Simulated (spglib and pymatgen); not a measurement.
Sr₂SnH₁₈(SeO₃)₄: triclinic, a = 5.9282 Å, b = 8.4377 Å, c = 9.3747 Å, α = 96.96°, β = 104.17°, γ = 110.19°.

### Question
Give the spacings of the planes (111) and (-1 3 -1) and the angle between them.

### Answer
d(111) = 3.100 Å, d(-1 3 -1) = 2.714 Å, angle between normals 83.0°; both lie in the zone [-1 0 1].

### Question
Give the spacings of the planes (3 3 -2) and (132) and the angle between them.

### Answer
d(3 3 -2) = 1.317 Å, d(132) = 1.664 Å, angle between normals 40.3°; both lie in the zone [6 -4 3].

### Question
Give the spacings of the planes (-1 3 -1) and (2 0 -1) and the angle between them.

### Answer
d(-1 3 -1) = 2.714 Å, d(2 0 -1) = 2.782 Å, angle between normals 97.8°; both lie in the zone [-1 -1 -2].

The structure is the DFT-relaxed one (GGA, GGA+U or r2SCAN) of Materials Project entry mp-1198097. Analysis: spglib and pymatgen, 0.01 Å.
